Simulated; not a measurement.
# Molecular dynamics of ThGe (Fm-3m) (64 atoms)

Wanted: a short trajectory of ThGe (Fm-3m) (64 atoms) with its pair distributions.

Program: an electronic-structure code. Level of theory: Kohn-Sham DFT, PBE, PAW (set soft_2), plane waves. Results are calculated unless marked as measured.

## (1) The structure

The cell holds 64 atoms: 32 Th and 32 Ge. Cell: a = 12.092 Å, b = 12.092 Å, c = 12.092 Å, α = 90.0°, β = 90.0°, γ = 90.0°. It derives from ThGe (Fm-3m), repeated 2×2×2. ThGe, space group Fm-3m, structure from the Crystallography Open Database, 2 x 2 x 2 conventional cells; every coordinate displaced by a Gaussian of 0.02 Å.

What the set-up can't give: The Brillouin zone is sampled at Γ only, in a cell whose shortest periodic width is 12 Å. No spin–orbit coupling is included, so levels derived from the heavy atoms are approximate.

## (2) Single point at the start

A single point comes first, to see the forces before anything moves.

Contents of input.yaml:

```yaml
crystal:
  lattice:
    - [12.092, 0.0, 0.0]
    - [0.0, 12.092, 0.0]
    - [0.0, 0.0, 12.092]
  atoms:
    - { symbol: Th, position: [0.24914, 0.99991, 0.00319] }
    - { symbol: Th, position: [0.00126, 0.24813, 0.99939] }
    - { symbol: Th, position: [0.00254, 0.99879, 0.25004] }
    - { symbol: Th, position: [0.24813, 0.25118, 0.25003] }
    [... 54 atom lines left out ...]
    - { symbol: Th, position: [0.50179, 0.49699, 0.75274] }
    - { symbol: Th, position: [0.75067, 0.74896, 0.74933] }
    - { symbol: Ge, position: [0.49829, 0.50158, 0.49995] }
    - { symbol: Ge, position: [0.50125, 0.75144, 0.7495] }
    - { symbol: Ge, position: [0.7535, 0.4967, 0.74878] }
    - { symbol: Ge, position: [0.75442, 0.7507, 0.50388] }
kpoints:
  mp_grid: { grid: [1, 1, 1] }
hamiltonian:
  xc: pbe
scf:
  occupations: { method: fermi_dirac, width: 0.025 }
output:
  forces: true
```

Run with:

```bash
> dft run input.yaml --threads 4 --pin off --max-ram 8192MiB --backend cpu --events-out ev --progress --plain --runs-dir out
```

It took 29 s on 4 threads of Arm Neoverse V1, shared host; peak memory 2.7 GiB.

Numbers from this run:

```
free energy            : -560963.1724 eV
free energy per atom   : -8765.0496 eV/atom
SCF cycles             : 11
r.m.s. force component : 0.156 eV/Å
longest force          : 0.5283 eV/Å
Fermi energy           : 12.05 eV
```

The r.m.s. force component of 0.16 eV/Å sets the starting point.

Length of the force by element:

```tsv
element	coordination	atoms	mean length of the force (eV/Å)	spread	least	most
Ge	all	32	0.207	0.0992	0.0497	0.465
Th	all	32	0.285	0.11	0.124	0.528
```

## (3) Dynamics started at 300 K

Without a thermostat the total energy must stay constant, which tests forces and time step. The time step is 2.0 fs.

Changes to input.yaml since step 2:

```diff
@@ -15 +15,8 @@
   forces: true
+md:
+  timestep: 2.0
+  n_steps: 122
+  ensemble: nve
+  temperature: 300
+  initial_velocities: maxwell_boltzmann
+  seed: 6554
```

It took 32 min on 4 threads; peak memory 2.8 GiB; 2.1 h of CPU time.

The program notes that it switched symmetry off.

The trajectory, sampled:

```tsv
time (fs)	T (K)	potential (meV/atom)	conserved (meV/atom)
0.0	300	0.0	0.00
16.0	270	3.8	0.00
32.0	197	13.1	0.01
48.0	138	20.6	0.02
66.0	133	21.3	0.01
82.0	165	17.2	0.01
98.0	186	14.5	0.00
114.0	169	16.7	0.01
130.0	128	21.9	0.01
146.0	97	25.9	0.01
162.0	101	25.4	0.01
178.0	131	21.6	0.01
196.0	160	17.8	0.01
212.0	159	17.9	0.01
228.0	141	20.3	0.01
244.0	127	22.0	0.01
```

Mean square displacement from the first frame to the last: Th 0.021 Å², Ge 0.026 Å².

Table of mean square displacement by time lag:

```tsv
time lag (fs)	Ge (Å²)	Th (Å²)
2.0	2.2e-5	6.5e-6
6.0	2.0e-4	5.9e-5
12.0	7.7e-4	2.3e-4
16.0	0.00135	4.1e-4
26.0	0.00339	0.00106
32.0	0.00495	0.00159
36.0	0.00609	0.00198
42.0	0.00791	0.00265
46.0	0.00917	0.00314
52.0	0.0111	0.00392
56.0	0.0124	0.00447
66.0	0.0155	0.00594
72.0	0.0172	0.00687
76.0	0.0182	0.00749
82.0	0.0197	0.00844
86.0	0.0205	0.00907
92.0	0.0216	0.0100
96.0	0.0222	0.0106
106.0	0.0233	0.0121
112.0	0.0237	0.0130
116.0	0.0238	0.0135
122.0	0.0238	0.0143
```

Over the second half of 244 fs the temperature averages 131 K with swings of 23 K r.m.s. The conserved energy stays within 0.02 meV/atom. From first frame to last Ge has the largest mean square displacement, 0.026 Å² at the end; the farthest move is 0.32 Å. The mean temperature of 131 K lies well off the 300 K of the input: without a thermostat, part of the starting kinetic energy flows into potential energy (about half from a start near a minimum). The run spans 0.24 ps, too short for its means to be equilibrium values.

## (4) Structure statistics late in the run

The g(r) is a mean over the second half; what follows it is taken at the last frame.

Bonds before and after, by the cutoffs listed below:

```tsv
pair	bonds before	bonds after	mean before (Å)	mean after (Å)	spread before (Å)	spread after (Å)
Ge-Th	192	192	3.023	3.027	0.028	0.060
```

Density 9.16 g/cm³, 27.63 Å³ an atom.

Mean of 14 frames. Pair distribution functions g(r), in bins of 0.2 Å:

```tsv
r (Å)	total	Ge-Ge	Ge-Th	Th-Th
2.80	0.10	0.00	0.20	0.00
3.00	6.49	0.00	13.00	0.00
3.20	0.61	0.00	1.22	0.00
3.40	0.00	0.00	0.00	0.00
3.60	0.00	0.00	0.00	0.00
3.80	0.00	0.00	0.00	0.00
4.00	0.43	1.17	0.00	0.54
4.20	3.91	7.07	0.00	8.57
4.40	2.71	5.90	0.00	4.92
4.60	0.18	0.29	0.00	0.42
4.80	0.02	0.00	0.04	0.00
5.00	0.45	0.00	0.89	0.00
5.20	1.81	0.00	3.62	0.00
5.40	0.87	0.00	1.73	0.00
5.60	0.06	0.00	0.12	0.00
5.80	0.03	0.09	0.01	0.02
6.00	1.51	2.83	0.00	3.20
6.20	0.27	0.69	0.00	0.39
6.40	0.08	0.00	0.16	0.00
6.60	1.66	0.00	3.31	0.00
6.80	3.39	0.00	6.79	0.00
7.00	0.71	0.15	1.30	0.10
7.20	0.98	1.97	0.00	1.96
7.40	2.71	5.27	0.00	5.54
7.60	0.99	2.09	0.00	1.88
7.80	0.07	0.14	0.00	0.14
```

Bonds by pair of elements; cutoffs follow the first minimum of g(r), held within bounds set by covalent radii, and pairs that aren't listed don't count as bonded:

```tsv
pair A-B	cutoff (Å)	bonds	mean length (Å)	spread (Å)	shortest (Å)	B about A	A about B
Ge-Th	3.81	192	3.03	0.06	2.88	6	6
```

How many atoms have how many bonded neighbours:

```tsv
element	mean	6
Ge	6	32
Th	6	32
```

Bond angles (no mean is given where the spread exceeds 20°):

```tsv
angle	count	mean (°)	spread (°)
Ge-Th-Ge	480	-	-
Th-Ge-Th	480	-	-
```

For some of the pairs, g(r) has its first main peak near 4.28 Å (Ge-Ge), 3.02 Å (Ge-Th) and 4.27 Å (Th-Th). With the cutoffs above, all Ge atoms have 6 and all Th atoms have 6 bonded neighbours.

## (5) Single point at the last frame

The last frame is solved once more, with the analyses that the dynamics left out.

Contents of input.yaml:

```yaml
crystal:
  lattice:
    - [12.092, 0.0, 0.0]
    - [0.0, 12.092, 0.0]
    - [0.0, 0.0, 12.092]
  atoms:
    - { symbol: Th, position: [0.25655, 0.00266, 0.00089] }
    - { symbol: Th, position: [0.00445, 0.24925, 0.99545] }
    - { symbol: Th, position: [0.99688, 0.98451, 0.25414] }
    - { symbol: Th, position: [0.25968, 0.24091, 0.24604] }
    [... 54 atom lines left out ...]
    - { symbol: Th, position: [0.50192, 0.5188, 0.75506] }
    - { symbol: Th, position: [0.74961, 0.76254, 0.75203] }
    - { symbol: Ge, position: [0.49186, 0.49227, 0.50781] }
    - { symbol: Ge, position: [0.49997, 0.76416, 0.75326] }
    - { symbol: Ge, position: [0.75441, 0.5034, 0.7515] }
    - { symbol: Ge, position: [0.73624, 0.74479, 0.50399] }
kpoints:
  mp_grid: { grid: [1, 1, 1] }
hamiltonian:
  xc: pbe
scf:
  occupations: { method: fermi_dirac, width: 0.025 }
output:
  forces: true
  stress: true
  populations: intrinsic
  dos:
    method: { smearing: { sigma: 0.15 } }
    de: 0.1
    projected: { site_lists: { Ge: [Ge], Th: [Th] } }
  eigenvalues: true
  write_density: true
  write_potential: true
  volumetric_format: npy
  elf: true
```

Wall time 54 s (4 threads); peak memory 2.7 GiB; 3.5 min of CPU time.

Read from the output:

```
free energy                                      : -560961.7656 eV
free energy per atom                             : -8765.0276 eV/atom
SCF cycles                                       : 11
pressure                                         : 0.1061 GPa
r.m.s. force component                           : 0.3323 eV/Å
longest force                                    : 0.9738 eV/Å
Fermi energy                                     : 12.09 eV
spacing of highest filled and lowest empty level : 0.1876 eV
levels partly filled by over 2 per cent          : 2
```

Length of the force by element:

```tsv
element	coordination	atoms	mean length of the force (eV/Å)	spread	least	most
Ge	all	32	0.549	0.204	0.180	0.940
Th	all	32	0.531	0.193	0.164	0.974
```

Intrinsic-atomic-orbital charges by element:

```tsv
element	coordination	atoms	mean charge (e)	spread	least	most
Ge	all	32	-0.257	0.0068	-0.269	-0.241
Th	all	32	0.257	0.0264	0.213	0.312
```

States in the cell by windows of 1 eV, zero at the Fermi level; the larger projections on atomic orbitals stand beside the total:

```tsv
from (eV)	to (eV)	total	Th d	Ge p	Th f	Ge s	Th p
-18	-17	180.6	1.1	5.6	0.1	2.0	170.9
-17	-16	11.3	0.0	0.1	0.0	0.0	11.2
-16	-10	0.0	0.0	0.0	0.0	0.0	0.0
-10	-9	0.7	0.0	0.0	0.0	0.3	0.0
-9	-8	12.9	2.9	0.1	0.0	6.9	0.3
-8	-7	42.0	8.4	0.4	0.7	26.8	2.2
-7	-6	8.4	0.1	0.0	0.4	7.3	0.6
-6	-5	0.0	0.0	0.0	0.0	0.0	0.0
-5	-4	0.3	0.1	0.1	0.0	0.0	0.0
-4	-3	20.3	6.4	8.9	0.4	0.2	0.1
-3	-2	27.8	8.3	13.3	1.4	0.4	0.2
-2	-1	80.7	39.9	35.1	2.2	0.0	2.0
-1	0	64.5	26.6	26.3	8.5	0.0	2.6
0	1	20.3	4.4	8.7	6.5	0.0	0.5
```

Between -26 and -18 eV lie 320 more states.

The stored curve holds about 770 of the 832 electrons; the rest, give or take the few that broadening carries across the Fermi level, lie in deeper levels below its range.

The levels nearest the highest filled one (over half full), pooled over k-points and spins:

```tsv
level less the highest filled one (eV)	occupation
-0.0529	1.99
-0.0457	1.99
-0.0218	1.98
-0.0165	1.97
-0.0104	1.97
0	1.95
0.188	0.041
0.196	0.029
0.200	0.025
0.206	0.02
0.216	0.013
0.219	0.012
```

Mean intrinsic-atomic-orbital charges: Ge -0.26, Th +0.26 e. Charges this small depend on the projection, at times even in sign.

## (6) Summary of results

| Item | Value |
| --- | --- |
| mean temperature, second half | 131.3 K |
| temperature swing, second half | 22.59 K |
| slope of the conserved energy against time, by least squares | 0.0063 meV/atom/ps |
| free energy per atom | -8765.0276 eV/atom |
| density | 9.156 g/cm³ |
| pressure | 0.1061 GPa |
| r.m.s. force component | 0.3323 eV/Å |
| spacing of highest filled and lowest empty level | 0.1876 eV |
| wall time of the 3 DFT runs | 33 min |

**Reading.** Over the second half of 244 fs the temperature averages 131 K with swings of 23 K r.m.s. The conserved energy stays within 0.02 meV/atom. The mean temperature of 131 K lies well off the 300 K of the input: without a thermostat, part of the starting kinetic energy flows into potential energy (about half from a start near a minimum). The run spans 0.24 ps, too short for its means to be equilibrium values. With the cutoffs above, all Ge atoms have 6 and all Th atoms have 6 bonded neighbours. Between filled and empty levels lie 0.188 eV at Γ alone; the mesh holds the band edges only if they fold onto it, so the gap at this level can be narrower or closed. 2 levels are partly filled, by over 2 %, under the smearing.

**Limits.** The pressure of a single frame lacks the kinetic term, about 0.066 GPa here.

[Logs are printed without paths, hosts, clocks, repeated set-up lines and the standing remarks that a program may print on its own settings, such as how far it seeks lower states.]

[Hosts, paths, dates, database ids (printed as entryN), source tags and the programs' standing remarks are cut or masked in the printed files.]
